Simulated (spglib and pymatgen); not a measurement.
Eu(ZnP)2 in P-3m1

Space group P-3m1 (No. 164); a = b = 4.064 Å, c = 6.911 Å, α = β = 90.00°, γ = 120.00°

```csv
atom,site,symmetry,x,y,z
Eu,1a,-3m.,0.0000,0.0000,0.0000
Zn,2d,3m.,0.6667,0.3333,0.3659
P,2d,3m.,0.3333,0.6667,0.2702
```

In the conventional cell, repeated periodically, the Zn atom at (0.6667, 0.3333, 0.3659) of the first cell is removed; no atom relaxes.

Problem. What space group results, and how do the sites split?

Solution. Trigonal, point group 3m (order 6, from 12), Pearson symbol hP4. Sites in one of the equivalent settings:

Space group P3m1 (No. 156); a = b = 4.064 Å, c = 6.911 Å, α = β = 90.00°, γ = 120.00°

```csv
atom,site,symmetry,x,y,z
Eu,1a,3m.,0.0000,0.0000,0.0000
Zn,1b,3m.,0.3333,0.6667,0.6341
P,1c,3m.,0.6667,0.3333,0.7298
P,1b,3m.,0.3333,0.6667,0.2702
```

Structure: Materials Project mp-1069383, relaxed with DFT. By spglib and pymatgen, symprec 0.01 Å.
